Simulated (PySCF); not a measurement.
Gas-phase reaction: 2 SiHF → SiF2 + SiH2

Computed with PySCF (xtb for GFN2) and rigid-rotor harmonic-oscillator thermochemistry at 1 bar. 6-31G* has spherical d functions here. All species are closed-shell singlets. B3LYP is the form with VWN-RPA correlation. SiHF: computed as isolated molecules; such fragments, hydroxides, amides, oligomers or adducts are transient or little studied in the gas. The harmonic model lacks anharmonicity and excited electronic states, which grow with temperature; levels with a mode under 35 cm⁻¹ are left out.

ΔH° and ΔS° at 298 K: B3LYP/6-31G* -55 kJ, -14 J/K; GFN2-xTB 6 kJ, -15 J/K; HF/6-31G* -55 kJ, -14 J/K.

### Question
With the heat capacities included, give log10 K (1 bar) at 1000, 1400, 1800, 2000, 2500 K from B3LYP/6-31G*, GFN2-xTB, HF/6-31G*.

### Answer
```json
[
 {"T (K)": "1000", "B3LYP/6-31G*": "2.2", "GFN2-xTB": "-1.1", "HF/6-31G*": "2.2"},
 {"T (K)": "1400", "B3LYP/6-31G*": "1.4", "GFN2-xTB": "-1.0", "HF/6-31G*": "1.4"},
 {"T (K)": "1800", "B3LYP/6-31G*": "1.0", "GFN2-xTB": "-0.9", "HF/6-31G*": "0.9"},
 {"T (K)": "2000", "B3LYP/6-31G*": "0.8", "GFN2-xTB": "-0.9", "HF/6-31G*": "0.8"},
 {"T (K)": "2500", "B3LYP/6-31G*": "0.5", "GFN2-xTB": "-0.8", "HF/6-31G*": "0.5"}
]
```
